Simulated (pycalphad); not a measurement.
CALPHAD calculation (pycalphad, COST 507 light-alloy database (1999)), 1 atm. The database dates from 1999; later assessments differ in places, in temperatures and in the compounds included. Diffusion is slow at the low end, where real alloys seldom reach equilibrium.

Molar enthalpy of Al-91.3Mn (at.%) in equilibrium (SER reference):

| T (°C) | H (kJ/mol) | phases |
|---|---|---|
| 1927 | 88.39 | liquid |
| 1852 | 84.90 | liquid |
| 1777 | 81.40 | liquid |
| 1702 | 77.91 | liquid |
| 1627 | 74.41 | liquid |
| 1552 | 70.92 | liquid |
| 1477 | 67.43 | liquid |
| 1402 | 63.93 | liquid |
| 1327 | 60.44 | liquid |
| 1252 | 43.15 | bcc |
| 1177 | 39.81 | bcc |
| 1102 | 36.54 | bcc |
| 1027 | 27.55 | β-Mn |
| 952 | 24.64 | β-Mn |
| 877 | 21.78 | β-Mn |
| 802 | 18.99 | β-Mn |
| 727 | 16.25 | β-Mn |
| 652 | 13.57 | β-Mn |
| 577 | 10.96 | β-Mn |
| 502 | 8.42 | β-Mn |
| 427 | 5.46 | β-Mn + α-Mn |
| 352 | 2.59 | α-Mn + β-Mn |
| 277 | 0.02 | α-Mn |

Cooling from 1327 °C to 1252 °C, across the freezing range, releases 17.3 kJ/mol, or 329 J/g. The slope is 47 J/(mol K) in the liquid and 45 J/(mol K) just below the solidus, where it includes any heat of precipitation. Liquidus 1295 °C, solidus 1290 °C. Changes were sought between steps of 75 K, so a narrower field can be missed.
